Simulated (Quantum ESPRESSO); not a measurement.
## Te in BeSe: quadrupolar couplings

Host, cell and atoms relaxed with PBE and no dispersion term (field gradients by the PAW reconstruction of the field gradient on a scalar-relativistic PBE ground state (a modified build of Quantum ESPRESSO, JTH datasets), 20 Ha, k-mesh 5×5×5 through Γ):

```
site                   site symmetry  Vzz (10²¹ V/m²)  η_Q  ∣C_Q∣ (MHz)
---------------------  -------------  ---------------  ---  -----------
Be (atoms 1, 3, 5, 7)           -43m                0    –      0 (⁹Be)
Se (atoms 2, 4, 6, 8)           -43m                0    –            –
```

Its cell: a = b = c = 5.1804 Å, α = β = γ = 90.00°.

Changed cell (atom 2 is the new one; 20 Ha, k-mesh 5×5×5 through Γ):

```xyz
8
Lattice="5.3125 0.0000 0.0000 0.0000 5.3125 0.0000 0.0000 0.0000 5.3125" Properties=species:S:1:pos:R:3 pbc="T T T"
Be    -0.0538    -0.0538     0.0538
Te     1.3281     1.3281     3.9844
Be    -0.0538     2.7100     2.6025
Se     1.3281     3.9844     1.3281
Be     2.7100    -0.0538     2.6025
Se     3.9844     1.3281     1.3281
Be     2.7100     2.7100     0.0538
Se     3.9844     3.9844     3.9844
```
The cell was made here from a computed Materials Project entry: one of 4 Se replaced by Te, cell and atoms relaxed (PBE without dispersion, pw.x of Quantum ESPRESSO, symmetry kept). The parent is BeSe in F-43m; whether this form has been observed was not checked. The swapped cell is a model, not a known phase. Stability against distortions was not tested.

Quadrupole moments taken as inputs (sizes, barn, from the tables of PySCF and pymatgen): ⁹Be 0.0529.

Principal values are ordered |Vxx| ≤ |Vyy| ≤ |Vzz|, η = (Vxx − Vyy)/Vzz, and C_Q = eQVzz/h is given by its size. Cores are frozen. Se had no test against all-electron runs.

Q: What do the sites of the changed cell show?

A: 
```
site                   distance to atom 2 (Å)  Vzz (10²¹ V/m²)   η_Q  ∣C_Q∣ (MHz)
---------------------  ----------------------  ---------------  ----  -----------
Be (atoms 1, 3, 5, 7)                    2.39        under 0.2     –   under 0.25
Te (atom 2)                                 –                0     –            –
Se (atoms 4, 6, 8)                       3.76             3.95  0.00            –
```
The swap repeats in every cell, so this is an ordered compound and not a dilute impurity.
